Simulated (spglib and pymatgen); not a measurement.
```cif
data_Ca8Ge4S16
_chemical_formula_sum 'Ca8 Ge4 S16'
_space_group_name_H-M_alt 'Pnma'
_space_group_IT_number 62
_space_group_name_Hall '-P 2ac 2n'
_cell_length_a 13.73189
_cell_length_b 8.22427
_cell_length_c 6.32884
_cell_angle_alpha 90.000
_cell_angle_beta 90.000
_cell_angle_gamma 90.000
loop_
_space_group_symop_operation_xyz
  'x, y, z'
  '-x, -y, -z'
  '-x+1/2, -y, z+1/2'
  'x+1/2, y, -z+1/2'
  'x+1/2, -y+1/2, -z+1/2'
  '-x+1/2, y+1/2, z+1/2'
  '-x, y+1/2, -z'
  'x, -y+1/2, z'
loop_
_atom_site_label
_atom_site_type_symbol
_atom_site_symmetry_multiplicity
_atom_site_Wyckoff_symbol
_atom_site_fract_x
_atom_site_fract_y
_atom_site_fract_z
_atom_site_occupancy
Ca1 Ca 4 a 0.00000 0.00000 0.00000 1
Ca2 Ca 4 c 0.22664 0.25000 0.51669 1
Ge1 Ge 4 c 0.40687 0.25000 0.09186 1
S1 S 4 c 0.05691 0.25000 0.27193 1
S2 S 4 c 0.09309 0.75000 0.24463 1
S3 S 8 d 0.33168 0.03817 0.23919 1
```

Question: Decompose the zone-centre vibrations into irreducible representations and say which are IR or Raman active.

Answer: Point group mmm, 28 atoms in the primitive cell, 84 modes. Γ = 11Ag + 7B1g + 11B2g + 7B3g + 10Au + 14B1u + 10B2u + 14B3u. Acoustic: B1u + B2u + B3u. IR active: 13B1u + 9B2u + 13B3u. Raman active: 11Ag + 7B1g + 11B2g + 7B3g. Silent: 10Au. (Labels as in phonopy's character tables, standard setting.)

Structure: Materials Project mp-540773, relaxed with DFT. Worked out with spglib and pymatgen to 0.01 Å.
